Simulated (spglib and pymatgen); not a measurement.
Space group Pnma (No. 62); a = 9.301 Å, b = 8.501 Å, c = 4.929 Å, α = β = γ = 90.00°

```json
[
 {"atom": "Ir", "site": "4c", "symmetry": ".m.", "x": "0.1271", "y": "0.7500", "z": "0.4099"},
 {"atom": "F", "site": "8d", "symmetry": "1", "x": "0.0128", "y": "0.5956", "z": "0.2525"},
 {"atom": "F", "site": "8d", "symmetry": "1", "x": "0.2587", "y": "0.0953", "z": "0.0659"},
 {"atom": "F", "site": "4c", "symmetry": ".m.", "x": "0.4904", "y": "0.2500", "z": "0.2148"},
 {"atom": "F", "site": "4c", "symmetry": ".m.", "x": "0.2447", "y": "0.7500", "z": "0.1045"}
]
```

List the spots of the zero-order Laue zone for the beam along [101].

one of each Friedel pair, out to 0.63 1/Å (kinematic intensities, thin crystal, no double diffraction; above 0.5 % of the strongest):

```json
[
 {"hkl": "1 0 -1", "g (1/Å)": "0.230", "d (Å)": "4.355", "I (%)": "35"},
 {"hkl": "020", "g (1/Å)": "0.235", "d (Å)": "4.250", "I (%)": "100"},
 {"hkl": "1 1 -1", "g (1/Å)": "0.258", "d (Å)": "3.876", "I (%)": "33"},
 {"hkl": "1 -1 -1", "g (1/Å)": "0.258", "d (Å)": "3.876", "I (%)": "33"},
 {"hkl": "1 2 -1", "g (1/Å)": "0.329", "d (Å)": "3.042", "I (%)": "23"},
 {"hkl": "1 -2 -1", "g (1/Å)": "0.329", "d (Å)": "3.042", "I (%)": "23"},
 {"hkl": "2 0 -2", "g (1/Å)": "0.459", "d (Å)": "2.178", "I (%)": "32"},
 {"hkl": "040", "g (1/Å)": "0.471", "d (Å)": "2.125", "I (%)": "25"},
 {"hkl": "2 1 -2", "g (1/Å)": "0.474", "d (Å)": "2.110", "I (%)": "5.5"},
 {"hkl": "2 -1 -2", "g (1/Å)": "0.474", "d (Å)": "2.110", "I (%)": "5.5"},
 {"hkl": "1 4 -1", "g (1/Å)": "0.524", "d (Å)": "1.910", "I (%)": "12"},
 {"hkl": "1 -4 -1", "g (1/Å)": "0.524", "d (Å)": "1.910", "I (%)": "12"},
 {"hkl": "2 3 -2", "g (1/Å)": "0.579", "d (Å)": "1.727", "I (%)": "5.1"},
 {"hkl": "2 -3 -2", "g (1/Å)": "0.579", "d (Å)": "1.727", "I (%)": "5.1"},
 {"hkl": "1 5 -1", "g (1/Å)": "0.631", "d (Å)": "1.584", "I (%)": "5.7"},
 {"hkl": "1 -5 -1", "g (1/Å)": "0.631", "d (Å)": "1.584", "I (%)": "5.7"}
]
```

The structure is the DFT-relaxed one (GGA, GGA+U or r2SCAN) of Materials Project entry mp-560553. Analysis: spglib and pymatgen, 0.01 Å.
